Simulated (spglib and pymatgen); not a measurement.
# La2Se3 in I-42d

Space group I-42d (No. 122); a = 9.109 Å, b = 9.109 Å, c = 27.260 Å, α = 90.00°, β = 90.00°, γ = 90.00°

```
atom  site  symmetry       x       y       z
----  ----  --------  ------  ------  ------
La     16e         1  0.1375  0.2415  0.2891
La      8c       2..  0.0000  0.0000  0.1656
La      8d       .2.  0.3799  0.2500  0.1250
Se     16e         1  0.0724  0.1817  0.3951
Se     16e         1  0.0703  0.1762  0.0666
Se     16e         1  0.4203  0.1714  0.0165
```

Problem. Do the factor-group analysis of the Γ-point phonons.

Solution. Point group -42m, 40 atoms in the primitive cell, 120 modes. Γ = 14A1 + 15A2 + 14B1 + 15B2 + 31E. Acoustic: B2 + E. IR active: 14B2 + 30E. Raman active: 14A1 + 14B1 + 14B2 + 30E. Silent: 15A2. (Labels as in phonopy's character tables, standard setting.)

Structure: Materials Project mp-32798, relaxed with DFT. Worked out with spglib and pymatgen to 0.01 Å.
